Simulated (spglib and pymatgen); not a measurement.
Space group P-62m (No. 189); a = 7.493 Å, b = 7.493 Å, c = 4.563 Å, α = 90.00°, β = 90.00°, γ = 120.00°

| atom | site | symmetry | x | y | z |
|---|---|---|---|---|---|
| Pr | 3f | m2m | 0.0000 | 0.4219 | 0.0000 |
| Mg | 3g | m2m | 0.2424 | 0.2424 | 0.5000 |
| Ga | 2d | -6.. | 0.3333 | 0.6667 | 0.5000 |
| Ga | 1a | -62m | 0.0000 | 0.0000 | 0.0000 |

Task: How many optical modes are there at Γ, of which symmetry, and which show in IR and Raman spectra?

Result: Point group -6m2, 9 atoms in the primitive cell, 27 modes. Γ = 2A1' + 2A2' + 7E' + A1'' + 4A2'' + 2E''. Acoustic: E' + A2''. IR active: 6E' + 3A2''. Raman active: 2A1' + 6E' + 2E''. Silent: 2A2' + A1''. (Labels as in phonopy's character tables, standard setting.)

Task: State what symmetry allows for the dielectric, piezoelectric and elastic tensors.

Result: 
- Point group = -6m2
- Centre of inversion = no
- Chiral (Sohncke) group = no
- Spontaneous polarisation = forbidden
- Dielectric tensor = 2 independent; non-zero ε11, ε22, ε33
- Piezoelectric tensor = 1 independent; non-zero d11, d12, d26
- Elastic tensor = 5 independent; non-zero C11, C12, C13, C22, C23, C33, C44, C55, C66

(Cartesian frame: a along x, b in the xy plane; Voigt indices.)

Structure: Materials Project mp-7239, relaxed with DFT. By spglib and pymatgen, symprec 0.01 Å.
